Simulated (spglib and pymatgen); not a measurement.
Y₃AlC₃: a form to analyse

Space group Pmma (No. 51); a = 7.0540 Å, b = 3.5779 Å, c = 9.9649 Å, α = 90.00°, β = 90.00°, γ = 90.00°

```
atom  site  symmetry       x       y       z
----  ----  --------  ------  ------  ------
Y       4j       .m.  0.5098  0.5000  0.1985
Y       2e       mm2  0.2500  0.0000  0.5428
Al      2e       mm2  0.7500  0.0000  0.0065
C       4j       .m.  0.0086  0.5000  0.4341
C       2e       mm2  0.7500  0.0000  0.2080
```

Problem. Which reflections appear in the electron diffraction pattern down [211]?

Solution. one of each Friedel pair, out to 0.89 1/Å (kinematic intensities, thin crystal, no double diffraction; above 0.5 % of the strongest):

```tsv
hkl	g (1/Å)	d (Å)	I (%)
1 0 -2	0.246	4.070	4.1
0 1 -1	0.297	3.367	15
1 -1 -1	0.329	3.039	8.7
1 1 -3	0.435	2.301	11
2 0 -4	0.491	2.035	6.0
2 -1 -3	0.499	2.003	100
2 1 -5	0.641	1.561	81
2 -2 -2	0.658	1.519	53
1 2 -4	0.703	1.423	12
3 -1 -5	0.715	1.399	9.3
3 0 -6	0.737	1.357	8.7
3 -2 -4	0.809	1.236	3.8
1 -3 1	0.856	1.168	1.0
3 1 -7	0.867	1.153	9.8
2 -3 -1	0.891	1.123	0.5
0 3 -3	0.891	1.122	8.9
```

Coordinates from mp-1103810 of the Materials Project (computed, not measured). By spglib and pymatgen, symprec 0.01 Å.
